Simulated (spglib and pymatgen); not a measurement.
Space group P6₃/mmc (No. 194); a = b = 4.3012 Å, c = 14.1848 Å, α = β = 90.00°, γ = 120.00°

```
atom  site  symmetry       x       y       z
----  ----  --------  ------  ------  ------
Sr      2a      -3m.  0.0000  0.0000  0.0000
Sr      2c      -6m2  0.3333  0.6667  0.2500
```

Compute the powder pattern for Cu Kα1 radiation (λ = 1.54056 Å).

Simulated powder pattern, Cu Kα1, λ = 1.54056 Å (kinematic, ideal powder, no thermal factors, no anomalous dispersion; the 30 strongest lines at most, above 1 %, up to 2θ = 90°):

| 2θ (°) | I/Imax (%) | hkl |
|---|---|---|
| 23.87 | 7.6 | (1 0 -1 0) |
| 24.69 | 42 | (1 0 -1 1) |
| 25.09 | 36 | (0004) |
| 27.02 | 100 | (1 0 -1 2) |
| 30.53 | 24 | (1 0 -1 3) |
| 34.90 | 5.7 | (1 0 -1 4) |
| 39.91 | 12 | (1 0 -1 5) |
| 41.98 | 27 | (1 1 -2 0) |
| 45.40 | 24 | (1 0 -1 6) |
| 49.31 | 6.3 | (2 0 -2 1) |
| 49.53 | 33 | (1 1 -2 4) |
| 50.63 | 17 | (2 0 -2 2) |
| 51.28 | 5.6 | (1 0 -1 7) |
| 51.50 | 4.9 | (0008) |
| 52.78 | 5.1 | (2 0 -2 3) |
| 59.31 | 3.6 | (2 0 -2 5) |
| 63.54 | 8.7 | (2 0 -2 6) |
| 64.10 | 2.8 | (1 0 -1 9) |
| 66.71 | 5.0 | (2 1 -3 1) |
| 67.81 | 14 | (2 1 -3 2) |
| 68.35 | 2.3 | (2 0 -2 7) |
| 68.53 | 12 | (1 1 -2 8) |
| 69.62 | 4.4 | (2 1 -3 3) |
| 71.05 | 6.2 | (1 0 -1 10) |
| 75.29 | 3.5 | (2 1 -3 5) |
| 76.69 | 4.5 | (3 0 -3 0) |
| 79.10 | 9.3 | (2 1 -3 6) |
| 82.19 | 7.6 | (3 0 -3 4) |
| 83.55 | 2.7 | (2 1 -3 7) |
| 86.09 | 3.9 | (2 0 -2 10) |

The structure is the DFT-relaxed one (GGA, GGA+U or r2SCAN) of Materials Project entry mp-867202. (spglib and pymatgen; tolerance 0.01 Å.)
